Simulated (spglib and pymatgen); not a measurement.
Space group P4/nmm, origin choice 1 (No. 129); a = b = 3.8934 Å, c = 7.4932 Å, α = β = γ = 90.00°

```tsv
atom	site	symmetry	x	y	z
Bi	2c	4mm	0.5000	0.0000	0.1677
Cl	2c	4mm	0.0000	0.5000	0.3464
O	2a	-4m2	0.0000	0.0000	0.0000
```

In a 2×2×2 supercell of the conventional cell, repeated periodically, the O atom at (0.0000, 0.0000, 0.0000) of the first cell is replaced by Sc; no atom relaxes.

Q: Give the symmetry of the changed crystal and its independent sites.

A: Tetragonal, point group -42m (order 8, from 16), Pearson symbol tP48. (No energy is implied.) Sites in one of the equivalent settings:

Space group P-4m2 (No. 115); a = 7.7868 Å, b = 7.7868 Å, c = 14.9864 Å, α = 90.00°, β = 90.00°, γ = 90.00°

| atom | site | symmetry | x | y | z |
|---|---|---|---|---|---|
| Bi | 4j | .m. | 0.0000 | 0.2500 | 0.4161 |
| Bi | 4j | .m. | 0.2500 | 0.0000 | 0.0839 |
| Bi | 4k | .m. | 0.5000 | 0.2500 | 0.4161 |
| Bi | 4k | .m. | 0.2500 | 0.5000 | 0.0839 |
| Cl | 4j | .m. | 0.2500 | 0.0000 | 0.3268 |
| Cl | 4j | .m. | 0.0000 | 0.2500 | 0.1732 |
| Cl | 4k | .m. | 0.2500 | 0.5000 | 0.3268 |
| Cl | 4k | .m. | 0.5000 | 0.2500 | 0.1732 |
| Sc | 1a | -4m2 | 0.0000 | 0.0000 | 0.0000 |
| O | 1d | -4m2 | 0.0000 | 0.0000 | 0.5000 |
| O | 2g | 2mm. | 0.0000 | 0.5000 | 0.0000 |
| O | 2g | 2mm. | 0.0000 | 0.5000 | 0.5000 |
| O | 1b | -4m2 | 0.5000 | 0.5000 | 0.0000 |
| O | 1c | -4m2 | 0.5000 | 0.5000 | 0.5000 |
| O | 4h | ..2 | 0.2500 | 0.2500 | 0.0000 |
| O | 4i | ..2 | 0.2500 | 0.2500 | 0.5000 |

Coordinates from mp-22939 of the Materials Project (computed, not measured). Analysis: spglib and pymatgen, 0.01 Å.
